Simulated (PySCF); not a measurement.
Cd(OMe)2, SMILES C[O][Cd][O]C (C2H6CdO2), singlet, B3LYP/def2-SVP optimised geometry.

```
11

Cd     0.03     0.85     0.00
O     -1.92     1.16     0.00
C     -2.85     0.30     0.58
H     -2.71     0.14     1.67
H     -3.86     0.74     0.46
H     -2.89    -0.71     0.11
O      2.01     0.85     0.00
C      2.80    -0.18    -0.55
H      2.64    -0.33    -1.64
H      3.86     0.10    -0.42
H      2.66    -1.16    -0.06
```

Density from B3LYP/def2-TZVP, def2 effective core potentials past Kr run with PySCF at that geometry. The core electrons that the potentials of Cd replace are not part of the density.

Minimum of the electron density along straight lines between bonded atoms, close to the bond critical point (lines longer than 1.1 times the sum of covalent radii, or with two minima, are not listed):

| bond | length / Å | ρ at the minimum / e bohr⁻³ | ∇²ρ there / e bohr⁻⁵ | position (fraction from the first atom) |
|---|---|---|---|---|
| Cd1–O2 | 1.975 | 0.115 | 0.54 | 0.52 |
| O2–C3 | 1.401 | 0.270 | -0.65 | 0.64 |
| C3–H4 | 1.111 | 0.273 | -0.93 | 0.64 |
| C3–H5 | 1.107 | 0.276 | -0.95 | 0.64 |
| C3–H6 | 1.111 | 0.273 | -0.93 | 0.64 |
| Cd1–O7 | 1.975 | 0.115 | 0.54 | 0.52 |
| O7–C8 | 1.401 | 0.270 | -0.65 | 0.64 |
| C8–H9 | 1.111 | 0.273 | -0.93 | 0.64 |
| C8–H10 | 1.107 | 0.276 | -0.95 | 0.64 |
| C8–H11 | 1.111 | 0.273 | -0.93 | 0.64 |
